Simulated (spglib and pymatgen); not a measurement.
A powder of Zr₃Zn₃C is cubic.

Simulated powder pattern, Cu Kα, λ = 1.54184 Å (kinematic, ideal powder, no thermal factors, no anomalous dispersion; the 18 strongest lines at most, above 1 %, up to 2θ = 90°):

```json
[
 {"2θ (°)": "32.02", "I/Imax (%)": "14"},
 {"2θ (°)": "36.11", "I/Imax (%)": "37"},
 {"2θ (°)": "38.38", "I/Imax (%)": "100"},
 {"2θ (°)": "41.94", "I/Imax (%)": "27"},
 {"2θ (°)": "44.62", "I/Imax (%)": "9.4"},
 {"2θ (°)": "49.63", "I/Imax (%)": "6.1"},
 {"2θ (°)": "53.72", "I/Imax (%)": "5.5"},
 {"2θ (°)": "58.15", "I/Imax (%)": "3.6"},
 {"2θ (°)": "62.38", "I/Imax (%)": "7.5"},
 {"2θ (°)": "64.93", "I/Imax (%)": "38"},
 {"2θ (°)": "66.44", "I/Imax (%)": "8.6"},
 {"2θ (°)": "70.39", "I/Imax (%)": "3.6"},
 {"2θ (°)": "70.88", "I/Imax (%)": "3.1"},
 {"2θ (°)": "78.02", "I/Imax (%)": "19"},
 {"2θ (°)": "80.36", "I/Imax (%)": "3.7"},
 {"2θ (°)": "81.75", "I/Imax (%)": "3.5"},
 {"2θ (°)": "82.21", "I/Imax (%)": "4.8"},
 {"2θ (°)": "89.12", "I/Imax (%)": "2.5"}
]
```

Question: What lattice and cell parameters give these lines?

Answer: Centring F, a = 12.1856 Å, b = 12.1856 Å, c = 12.1856 Å, α = 90.00°, β = 90.00°, γ = 90.00°. Lines: 32.02° (331), 36.11° (422), 38.38° (511)+(333), 41.94° (440), 44.62° (442), 49.63° (622), 53.72° (551)+(711), 58.15° (731)+(553), 62.38° (733), 64.93° (822)+(660), 66.44° (555)+(751), 70.39° (753)+(911), 70.88° (842), 78.02° (933)+(771), 80.36° (10 2 0)+(862), 81.75° (773)+(951), 82.21° (10 2 2)+(666), 89.12° (775)+(11 1 1). The structure behind the pattern has space group Fd-3m, origin choice 1 (No. 227); the lines alone need not fix it.

Structure: Materials Project mp-703492, relaxed with DFT. Worked out with spglib and pymatgen to 0.01 Å.
